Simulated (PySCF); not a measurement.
Gas-phase reaction: TiCl3NH2 + Cl ⇌ TiCl4 + H2 + N

Computed with PySCF and rigid-rotor harmonic-oscillator thermochemistry at 1 bar. † marks an energy on the PBE0/def2-TZVP geometry and frequencies. Open shells (unrestricted): Cl (multiplicity 2), N (multiplicity 4); the rest are closed-shell singlets. Spin-orbit splitting is ignored; it lowers the true energy and changes the entropy of Cl. TiCl3NH2: computed as isolated molecules; such fragments, hydroxides, amides, oligomers or adducts are transient or little studied in the gas.

PBE0/def2-SVP† gives ΔH°(298 K) = 265 kJ.

Question: What do M06-2X/def2-TZVP†, LDA/def2-TZVP†, PBE0/def2-QZVP† give?

Answer: M06-2X/def2-TZVP†: 248 kJ; LDA/def2-TZVP†: 328 kJ; PBE0/def2-QZVP†: 258 kJ. For scale, ΔH°(298 K) is 265 kJ at this level, 252 kJ at ωB97M-V/def2-TZVP†, and runs from 75 to 328 kJ over the 17 levels computed.
